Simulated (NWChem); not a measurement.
System meant: C2H5FTe; SMILES F[Te]CC

Here is an NWChem input.

```
start job
memory heap 200 mb stack 900 mb global 1100 mb
geometry units angstroms noautoz
  Te     0.223432    -0.589621    -0.075392
  F     -1.713296    -0.396678     0.088751
  C      0.457733     1.482727    -0.611424
  C     -0.193068     2.415439     0.389844
  H      0.035048     1.594401    -1.620117
  H      1.548382     1.629312    -0.687696
  H      0.294316     2.358028     1.374391
  H     -1.254102     2.157950     0.522012
  H     -0.136631     3.458205     0.036398
end
basis spherical
  * library def2-svp
end
ecp
  Te library def2-ecp
end
dft
  odft
  mult 2
  xc xpbe96 cpbe96
  iterations 150
  mulliken
end
task dft energy
```

End of the output:

```
 Summary of "ao basis" -> "" (spherical)
 ------------------------------------------------------------------------------
       Tag                 Description            Shells   Functions and Types
 ---------------- ------------------------------  ------  ---------------------
 *                          def2-svp                  on all atoms

 Summary of "ao basis" -> "ao basis" (spherical)
 ------------------------------------------------------------------------------
       Tag                 Description            Shells   Functions and Types
 ---------------- ------------------------------  ------  ---------------------
 Te                         def2-svp                10       26   4s4p2d
 F                          def2-svp                 6       14   3s2p1d
 C                          def2-svp                 6       14   3s2p1d
 H                          def2-svp                 3        5   2s1p

 Summary of "ao basis" -> "ao basis" (spherical)
 ------------------------------------------------------------------------------
       Tag                 Description            Shells   Functions and Types
 ---------------- ------------------------------  ------  ---------------------
 Te                         def2-svp                10       26   4s4p2d
 F                          def2-svp                 6       14   3s2p1d
 C                          def2-svp                 6       14   3s2p1d
 H                          def2-svp                 3        5   2s1p

  number of electrons :                   50
  multiplicity        :                    2
 ------------------------------------------------------------------------
  no. of electrons and multiplicity not compatible                  50
 ------------------------------------------------------------------------
 ------------------------------------------------------------------------
  current input line :
    27: task dft energy
 ------------------------------------------------------------------------
 ------------------------------------------------------------------------
 There is an error in the input file
 ------------------------------------------------------------------------
 For more information see the NWChem manual at https://nwchemgit.github.io

0: no. of electrons and multiplicity not compatible:Received an Error in Communication
```

**Question.** What is wrong, and how is it mended?

**Answer.** The program refused the input. Cause: the multiplicity doesn't fit the number of electrons (an even count wants an odd multiplicity, and the reverse). This input runs:
```
start job
memory heap 200 mb stack 900 mb global 1100 mb
geometry units angstroms noautoz
  Te     0.223432    -0.589621    -0.075392
  F     -1.713296    -0.396678     0.088751
  C      0.457733     1.482727    -0.611424
  C     -0.193068     2.415439     0.389844
  H      0.035048     1.594401    -1.620117
  H      1.548382     1.629312    -0.687696
  H      0.294316     2.358028     1.374391
  H     -1.254102     2.157950     0.522012
  H     -0.136631     3.458205     0.036398
end
basis spherical
  * library def2-svp
end
ecp
  Te library def2-ecp
end
dft
  xc xpbe96 cpbe96
  iterations 150
  mulliken
end
task dft energy
```
It converges to -446.71207 Ha (PBE/def2-SVP with def2 effective core potentials on Te).
